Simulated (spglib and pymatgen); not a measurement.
Total pair distribution g(r) of the ideal crystal, all pairs weighted alike, broadened by a Gaussian of σ = 0.08 Å:

(r (Å), g(r)): (1.8, 0.00); (1.9, 0.01); (2.0, 0.26); (2.1, 2.14); (2.2, 4.30); (2.3, 2.41); (2.4, 0.56); (2.5, 0.44); (2.6, 0.45); (2.7, 0.23); (2.8, 0.07); (2.9, 0.07); (3.0, 0.25); (3.1, 0.37); (3.2, 0.72); (3.3, 1.41); (3.4, 2.07); (3.5, 2.32); (3.6, 1.55); (3.7, 1.05); (3.8, 1.37); (3.9, 1.54); (4.0, 1.19); (4.1, 0.93); (4.2, 0.89); (4.3, 0.96); (4.4, 0.81); (4.5, 0.82); (4.6, 0.76); (4.7, 0.67); (4.8, 0.57); (4.9, 0.54); (5.0, 0.67); (5.1, 0.80); (5.2, 0.90); (5.3, 0.83); (5.4, 0.73); (5.5, 0.86); (5.6, 0.96); (5.7, 1.06); (5.8, 1.30); (5.9, 1.48); (6.0, 1.38)

Task: To which candidate does the pair distribution belong?
A. NdP2, P2₁/c (No. 14), a = 4.0379 Å, b = 6.5869 Å, c = 10.1448 Å, α = γ = 90.00°, β = 105.37°
B. AgP15, P-1 (No. 2), a = 7.1413 Å, b = 9.0778 Å, c = 11.4721 Å, α = 100.33°, β = 97.66°, γ = 107.35°
C. Cd3Ag, P-6m2 (No. 187), a = b = 3.1050 Å, c = 9.6463 Å, α = β = 90.00°, γ = 120.00°

Result: B, AgP15, P-1 (No. 2), a = 7.1413 Å, b = 9.0778 Å, c = 11.4721 Å, α = 100.33°, β = 97.66°, γ = 107.35°

Other candidates: NdP2, DFT-relaxed, Materials Project mp-1209849; Cd3Ag, DFT-relaxed, Materials Project mp-1226933.

Coordinates from mp-1195243 of the Materials Project (computed, not measured). By spglib and pymatgen, symprec 0.01 Å.
